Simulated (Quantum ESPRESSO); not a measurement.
Variants of one calculation on LiSnAu (P6_3/mmc, 6 atoms in the cell)

```yaml
crystal:
  lattice:
    - [4.58570, 0.00000, 0.00000]
    - [-2.29285, 3.97133, 0.00000]
    - [0.00000, 0.00000, 5.90739]
  atoms:
    - { symbol: Li, position: [0.00000, 0.00000, 0.00000] }
    - { symbol: Li, position: [0.00000, 0.00000, 0.50000] }
    - { symbol: Sn, position: [0.66667, 0.33333, 0.25000] }
    - { symbol: Sn, position: [0.33333, 0.66667, 0.75000] }
    - { symbol: Au, position: [0.33333, 0.66667, 0.25000] }
    - { symbol: Au, position: [0.66667, 0.33333, 0.75000] }
```

Base run A: LDA (PZ), GBRV 1.5 ultrasoft (LDA) pseudopotentials (Quantum ESPRESSO), self-consistent single point.

Its settings: ecutwfc = 40 Ry; ecutrho = 320 Ry; occupations = smearing; smearing = methfessel-paxton; degauss = 0.019992 Ry; potentials = {Li: li_lda_v1.4.uspp.F.UPF, Sn: sn_lda_v1.4.uspp.F.UPF, Au: au_lda_v1.uspp.F.UPF}; K_POINTS = automatic 10 10 7 0 0 0; conv_thr = 1e-09 Ry.

The starting cell comes from a database of computed structures (which also holds hypothetical and non-ambient phases and stackings), without a prior relaxation at this level. Its lattice was rescaled by a random factor within 2.5 % of one.

ΔF is the free energy per atom less that of run A. 

```tsv
run	change	ΔF (meV/atom)	pressure (GPa)	k-points
A	base	0.00	1.84	56
B	conv_thr: 1e-09 Ry → 7.3e-12 Ry	0.00	1.85	56
C	ecutwfc: 40 Ry → 20 Ry; ecutrho: 320 Ry → 160 Ry	1231.4	-25.42	56
D	K_POINTS: automatic 10 10 7 0 0 0 → automatic 6 6 4 0 0 0	6.2	1.88	21
E	degauss: 0.019992 Ry → 0.002205 Ry; K_POINTS: automatic 10 10 7 0 0 0 → automatic 8 8 6 0 0 0	1.61	1.91	40
F	K_POINTS: automatic 10 10 7 0 0 0 → automatic 10 10 7 0 0 1	4.3	1.98	56
G	startingwfc: default → random	0.00	1.86	56
H	conv_thr: 1e-09 Ry → 0.0001 Ry	0.14	-4.89	56
I	mixing_beta: default → 0.3	0.00	1.85	56
```

Run E against A: The free energy rises by 1.6 meV/atom and the pressure stays near 1.91 GPa while the zz stress (positive for compression) goes from 0.05 to 0.53 GPa.

Run C against A: The free energy rises by 1.23 eV/atom and the pressure goes from 1.84 to -25.42 GPa.

Run D against A: The free energy rises by 6.2 meV/atom and the pressure stays near 1.88 GPa while the zz stress (positive for compression) goes from 0.05 to 0.47 GPa.
